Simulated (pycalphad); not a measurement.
## Effect of Zn content in Sn-Zn

Source of the numbers: pycalphad with the COST 507 light-alloy database (1999); pressure 1 atm. The data set is of 1999 and partly superseded. Phase fractions are per mole of atoms.

| alloy | liquidus (K) | first solid | solidus (K) | phases at 330 K |
|---|---|---|---|---|
| Sn-13Zn (at.%) | [?] | [?] | 472 | [?] |
| Sn-26Zn (at.%) | 533 | hcp (Zn) | 472 | bct (Sn) 0.74, hcp (Zn) 0.26 |
| Sn-52Zn (at.%) | 612 | hcp (Zn) | 472 | hcp (Zn) 0.52, bct (Sn) 0.48 |
| Sn-78Zn (at.%) | 644 | hcp (Zn) | 472 | hcp (Zn) 0.78, bct (Sn) 0.22 |

Problem. Some entries are withheld; supply them.

Solution. 
- Sn-13Zn (at.%), liquidus (K): 473
- Sn-13Zn (at.%), first solid: bct (Sn)
- Sn-13Zn (at.%), phases at 330 K: bct (Sn) 0.87, hcp (Zn) 0.13
